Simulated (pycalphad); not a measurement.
All values are pycalphad results on the COST 507 light-alloy database (1999) (1 atm), not direct measurements. No gas phase is included, though pure Zn would boil below 1230 K. The data set is of 1999 and partly superseded. Amounts are mole fractions of atoms.

Question: Give the equilibrium state of Cu-24.9Zn (at.%) at 1230 K.

Answer: 
```
T = 1230.00 K, P = 101325 Pa, N = 1 mol of atoms
G = -76088 J/mol, H = 23299 J/mol, S = 80.80 J/(mol K)  (SER reference)
chemical potentials (J/mol): Cu -66223, Zn -105841
phase             fraction      x(Cu)      x(Zn)
FCC_A1              0.6580     0.7673     0.2327
LIQUID              0.3420     0.7197     0.2803
```

FCC_A1 is fcc.
